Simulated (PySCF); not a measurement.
Gas-phase reaction: 2 InH3 + InI3 ⇌ 3 InI + 3 H2

Computed with PySCF and rigid-rotor harmonic-oscillator thermochemistry at 1 bar. † marks an energy on the PBE0/def2-TZVP geometry and frequencies. CCSD(T) freezes the core. All species are closed-shell singlets. B3LYP is the form with VWN-RPA correlation. I, In: scalar-relativistic def2 core potential, no spin-orbit coupling. InH3: computed as isolated molecules; such fragments, hydroxides, amides, oligomers or adducts are transient or little studied in the gas. CCSD(T) isn't extrapolated to the basis-set limit; its ΔH°(298 K) is -199.9 kJ in def2-SVP and -206.4 kJ in def2-TZVPP. The harmonic model lacks anharmonicity and excited electronic states, which grow with temperature; levels with a mode under 35 cm⁻¹ are left out. Soft modes under 120 cm⁻¹ make the harmonic entropy rough for InI3.

ΔH° and ΔS° at 298 K: B3LYP/def2-TZVP† -291 kJ, 337 J/K; CCSD(T)/def2-SVP† -200 kJ, 337 J/K; HF/def2-TZVP† -208 kJ, 337 J/K; M06-2X/def2-TZVP† -249 kJ, 337 J/K; PBE/def2-TZVP† -257 kJ, 337 J/K; PBE0/def2-SVP† -211 kJ, 337 J/K.

Problem. With the heat capacities included, give log10 K (1 bar) at 800, 1200, 1400, 1600, 2500 K from B3LYP/def2-TZVP†, CCSD(T)/def2-SVP†, HF/def2-TZVP†, M06-2X/def2-TZVP†, PBE/def2-TZVP†, PBE0/def2-SVP†.

Solution. 
```tsv
T (K)	B3LYP/def2-TZVP†	CCSD(T)/def2-SVP†	HF/def2-TZVP†	M06-2X/def2-TZVP†	PBE/def2-TZVP†	PBE0/def2-SVP†
800	36.8	30.8	31.4	34.1	34.5	31.6
1200	30.4	26.4	26.8	28.6	28.9	26.9
1400	28.5	25.1	25.4	27.0	27.2	25.5
1600	27.1	24.1	24.4	25.7	26.0	24.5
2500	23.3	21.4	21.5	22.4	22.6	21.6
```
